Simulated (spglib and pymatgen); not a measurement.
## HfTiB₄ structure problem

```
CELL_PARAMETERS angstrom
      3.08361     0.00000     0.00000
     -1.54181     2.67048     0.00000
      0.00000     0.00000     6.70562
ATOMIC_POSITIONS crystal
  Hf 0.00000 0.00000 0.00000
  Ti 0.00000 0.00000 0.50000
  B  0.33333 0.66667 0.73775
  B  0.66667 0.33333 0.26225
  B  0.66667 0.33333 0.73775
  B  0.33333 0.66667 0.26225
```

**Question.** Convert this structure to an XYZ file.

**Answer.** 
```xyz
6
Lattice="3.0836 0.0000 0.0000 -1.5418 2.6705 0.0000 0.0000 0.0000 6.7056" Properties=species:S:1:pos:R:3 pbc="T T T"
Hf     0.0000     0.0000     0.0000
Ti     0.0000     0.0000     3.3528
B      0.0000     1.7803     4.9471
B      1.5418     0.8902     1.7585
B      1.5418     0.8902     4.9471
B      0.0000     1.7803     1.7585
```

Structure: Materials Project mp-1224263, relaxed with DFT. Worked out with spglib and pymatgen to 0.01 Å.
